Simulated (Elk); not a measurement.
**Input and output of a self-consistent single point for CuCl (R3m, 2 atoms in the cell) (Elk)**

Method: PBEsol, all-electron FP-LAPW, Elk's shipped species files, APW+lo basis with extra local orbitals (Elk 10.2.4).

The input file:

```
tasks
  0

xctype
  22

rgkmax
  8.0

gmaxvr
  16.0

nxlo
  2

lorbcnd
  .true.

rmtscf
  0.88

lmaxi
  2

stype
  3

swidth
  0.000734986

scale
  1.889726125

avec
    0.0000000000    2.7131150000    2.7131150000
    2.7131150000    0.0000000000    2.7131150000
    2.7131150000    2.7131150000    0.0000000000

atoms
  2   : nspecies
  'Cu.in'   : spfname
  1   : natoms; atposl, bfcmt below
  0.0053200000  0.0053200000  0.0053200000    0.0 0.0 0.0
  'Cl.in'   : spfname
  1   : natoms; atposl, bfcmt below
  0.2500000000  0.2500000000  0.2500000000    0.0 0.0 0.0

ngridk
  4 4 4
```

The program printed (abridged):

```
│ Elk code version 10.2.4 │

All units are atomic (Hartree, Bohr, etc.)

│ Ground-state run starting from atomic densities │

Lattice vectors :
   0.000000000       5.127044296       5.127044296
   5.127044296       0.000000000       5.127044296
   5.127044296       5.127044296       0.000000000

Unit cell volume      :    269.5449530
Brillouin zone volume :   0.9202554553

Muffin-tin inner radius fraction :   0.1000000000E-01

Nuclei treated as point charges

Species :    1 (Cu)
 parameters loaded from : Cu.in
 name : copper
 nuclear charge    :   -29.00000000
 electronic charge :    29.00000000
 atomic mass :    115837.2717
 muffin-tin radius :    2.112000000
 number of radial points in muffin-tin :    497
 atomic positions (lattice), magnetic fields (Cartesian) :
   1 :   0.00000000  0.00000000  0.00000000    0.00000000  0.00000000  0.00000000

Species :    2 (Cl)
 parameters loaded from : Cl.in
 name : chlorine
 nuclear charge    :   -17.00000000
 electronic charge :    17.00000000
 atomic mass :    64626.86545
 muffin-tin radius :    1.936000000
 number of radial points in muffin-tin :    397
 atomic positions (lattice), magnetic fields (Cartesian) :
   1 :   0.24468000  0.24468000  0.24468000    0.00000000  0.00000000  0.00000000

Total number of atoms per unit cell :    2

Spin treatment :
 spin-unpolarised

Number of Bravais lattice symmetries :   48
Number of crystal symmetries         :    6
Crystal has no inversion symmetry
Complex Hermitian eigensolver will be used

k-point grid :      4     4     4
k-point offset :    0.000000000       0.000000000       0.000000000
k-point set is reduced with full crystal symmetry group
Total number of k-points :       20

Muffin-tin radius times maximum |G+k| :    8.000000000
 using average radius
Maximum |G+k| for APW functions       :    3.952569170
Maximum (1/2)|G+k|²                   :    7.811401522
Maximum |G| for potential and density :    16.00000000
 potential will be trimmed for |G| > 2 gkmax
Constant for pseudocharge density :    8
Radial integration step length :    4

G-vector grid sizes :     40    40    40
Number of G-vectors :    18643

Maximum angular momentum used for
 APW functions                      :    8
 outer part of muffin-tin           :    6
 inner part of muffin-tin           :    2

Total nuclear charge    :   -46.00000000
Total core charge       :    22.00000000
Total valence charge    :    24.00000000
Total excess charge     :    0.000000000
Total electronic charge :    46.00000000

Effective Wigner radius, rₛ :    1.118394239

Number of empty states         :    8
Total number of valence states :   20
Total number of core states    :   22

Conduction state local-orbitals added automatically
Total number of local-orbitals :  148

Exchange-correlation functional :     22     0     0
 PBEsol, Phys. Rev. Lett. 100, 136406 (2008)
 gradient requirement :    1
 generalised gradient approximation (GGA)

Smearing type :    3
 Fermi-Dirac
Smearing width :   0.7349860000E-03
Effective electronic temperature (K) :    232.0902224

Mixing type :    3
 Broyden mixing, J. Phys. A: Math. Gen. 17, L317 (1984)

Kohn-Sham potential initialised from atomic data

│ Self-consistent loop started │
│ Loop number : 1 │
 total energy                :     -2110.75644952
│ Loop number : 2 │
 total energy                :     -2111.14407831
RMS change in Kohn-Sham potential (target) :   0.3061406362     (  0.1000000000E-05)
Absolute change in total energy (target)   :   0.3876287846     (  0.1000000000E-03)
│ Loop number : 3 │
 total energy                :     -2111.00675122
RMS change in Kohn-Sham potential (target) :   0.3046843086     (  0.1000000000E-05)
Absolute change in total energy (target)   :   0.4041988998E-01 (  0.1000000000E-03)
│ Loop number : 4 │
 total energy                :     -2112.07455323
RMS change in Kohn-Sham potential (target) :   0.2003539105     (  0.1000000000E-05)
Absolute change in total energy (target)   :    1.057697039     (  0.1000000000E-03)
│ Loop number : 5 │
 total energy                :     -2113.50196037
RMS change in Kohn-Sham potential (target) :   0.8189774172E-01 (  0.1000000000E-05)
Absolute change in total energy (target)   :    1.691831397     (  0.1000000000E-03)
│ Loop number : 6 │
 total energy                :     -2114.05826439
RMS change in Kohn-Sham potential (target) :   0.2743040830E-01 (  0.1000000000E-05)
Absolute change in total energy (target)   :   0.9792618684     (  0.1000000000E-03)
│ Loop number : 7 │
 total energy                :     -2114.48900382
RMS change in Kohn-Sham potential (target) :   0.2794842978E-02 (  0.1000000000E-05)
Absolute change in total energy (target)   :   0.6755548917     (  0.1000000000E-03)
│ Loop number : 8 │
 total energy                :     -2114.60696969
RMS change in Kohn-Sham potential (target) :   0.4284315851E-03 (  0.1000000000E-05)
Absolute change in total energy (target)   :   0.2868546003     (  0.1000000000E-03)
│ Loop number : 9 │
 total energy                :     -2114.60184220
RMS change in Kohn-Sham potential (target) :   0.2324819893E-03 (  0.1000000000E-05)
Absolute change in total energy (target)   :   0.6658615702E-01 (  0.1000000000E-03)
│ Loop number : 10 │
 total energy                :     -2114.59503877
RMS change in Kohn-Sham potential (target) :   0.9423998467E-04 (  0.1000000000E-05)
Absolute change in total energy (target)   :   0.9843107339E-02 (  0.1000000000E-03)
│ Loop number : 11 │
 total energy                :     -2114.59656944
RMS change in Kohn-Sham potential (target) :   0.3628500359E-04 (  0.1000000000E-05)
Absolute change in total energy (target)   :   0.3991451081E-02 (  0.1000000000E-03)
│ Loop number : 12 │
 total energy                :     -2114.59741930
RMS change in Kohn-Sham potential (target) :   0.3974885240E-05 (  0.1000000000E-05)
Absolute change in total energy (target)   :   0.1847717225E-02 (  0.1000000000E-03)
│ Loop number : 13 │
 total energy                :     -2114.59752501
RMS change in Kohn-Sham potential (target) :   0.1888235612E-05 (  0.1000000000E-05)
Absolute change in total energy (target)   :   0.5676414826E-03 (  0.1000000000E-03)
│ Loop number : 14 │
 total energy                :     -2114.59748506
RMS change in Kohn-Sham potential (target) :   0.6289839676E-06 (  0.1000000000E-05)
Absolute change in total energy (target)   :   0.1019659967E-03 (  0.1000000000E-03)
│ Loop number : 15 │
 total energy                :     -2114.59747000
RMS change in Kohn-Sham potential (target) :   0.1983062431E-06 (  0.1000000000E-05)
Absolute change in total energy (target)   :   0.1042844497E-04 (  0.1000000000E-03)
Convergence targets achieved

│ Loop number : 16 │

Energies :
 Fermi                       :     0.151282607602
 sum of eigenvalues          :     -1208.84650290
 electron kinetic            :      2144.65616582
 core electron kinetic       :      1940.88812281
 Coulomb                     :     -4165.41578011
 Coulomb potential           :     -3230.69465795
 nuclear-nuclear             :     -253.503669977
 electron-nuclear            :     -4593.12956232
 Hartree                     :      681.217452182
 Madelung                    :     -2550.06845114
 xc potential                :     -122.808010774
 exchange                    :     -91.5013828133
 correlation                 :     -2.33646634871
 electron entropic           :    -0.274749155755E-07
 total energy                :     -2114.59746348

Density of states at Fermi energy :   0.4615831226E-02
 (states/Hartree/unit cell)

Estimated indirect band gap :   0.1451413731E-01
 from k-point      1 to k-point      1
Estimated direct band gap   :   0.1451413731E-01
 at k-point      1

Charges :
 core                        :    22.00000000
 valence                     :    24.00000000
 interstitial                :    3.590818616
 muffin-tins (core leakage)
  species :    1 (Cu)
   atom    1                 :    27.59208117     (  0.8375241726E-03)
  species :    2 (Cl)
   atom    1                 :    14.81710021     (  0.1095330643E-03)
 total in muffin-tins        :    42.40918138
 total calculated charge     :    45.99159606
 total charge                :    46.00000000
 error                       :   0.8403944665E-02

│ Self-consistent loop stopped │
```

The run converged in 16 iterations. The count includes the last loop, which Elk runs after its targets are met.

The starting cell has typed, rounded lattice constants, without a prior relaxation at this level. Its lattice was rescaled by up to half a per cent. One atom was moved a little off its site on purpose. Values depend on the basis (sphere radii, cutoffs, local orbitals), which need not be converged.

Cost on one core of a shared machine: roughly 40 s.
